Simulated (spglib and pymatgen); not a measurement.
SnCl$_{2}$: orthorhombic, a = 8.0636 Å, b = 4.2895 Å, c = 9.6226 Å, α = 90.00°, β = 90.00°, γ = 90.00°.

Task: Compute d for (-1 3 1) and (332) and their interplanar angle.

Result: d(-1 3 1) = 1.393 Å, d(332) = 1.221 Å, angle between normals 37.8°; both lie in the zone [3 5 -12].

Task: Give the spacings of the planes (122) and (1 1 -1) and the angle between them.

Result: d(122) = 1.904 Å, d(1 1 -1) = 3.524 Å, angle between normals 46.6°; both lie in the zone [-4 3 -1].

Task: Compute d for (3 -2 1) and (221) and their interplanar angle.

Result: d(3 -2 1) = 1.652 Å, d(221) = 1.858 Å, angle between normals 110.5°; both lie in the zone [-4 -1 10].

The structure is the DFT-relaxed one (GGA, GGA+U or r2SCAN) of Materials Project entry mp-569152. Worked out with spglib and pymatgen to 0.01 Å.
